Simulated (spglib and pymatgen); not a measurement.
Space group P6₃/mmc (No. 194); a = 5.220 Å, b = 5.220 Å, c = 8.184 Å, α = 90.00°, β = 90.00°, γ = 120.00°

| atom | site | symmetry | x | y | z |
|---|---|---|---|---|---|
| Hf | 4f | 3m. | 0.3333 | 0.6667 | 0.0606 |
| V | 6h | mm2 | 0.3399 | 0.1699 | 0.2500 |
| Ru | 2a | -3m. | 0.0000 | 0.0000 | 0.0000 |

In the conventional cell, repeated periodically, the V atom at (0.3399, 0.1699, 0.2500) of the first cell is removed; no atom relaxes.

### Question
Which space group has the crystal after this change?

### Answer
Orthorhombic, point group mm2 (order 4, from 24), Pearson symbol oS22. Geometry alone; nothing is said of energy. Sites in one of the equivalent settings:

Space group Amm2 (No. 38); a = 8.1841 Å, b = 5.2196 Å, c = 9.0405 Å, α = β = γ = 90.00°

```
atom  site  symmetry       x       y       z
----  ----  --------  ------  ------  ------
Hf      4c       .m.  0.1894  0.0000  0.3333
Hf      4c       .m.  0.3106  0.0000  0.6667
V       4d       m..  0.0000  0.2549  0.0850
V       4e       m..  0.5000  0.2451  0.4150
V       2a       mm2  0.0000  0.0000  0.8301
Ru      4c       .m.  0.2500  0.0000  0.0000
```

The structure is the DFT-relaxed one (GGA, GGA+U or r2SCAN) of Materials Project entry mp-1224435. (spglib and pymatgen; tolerance 0.01 Å.)
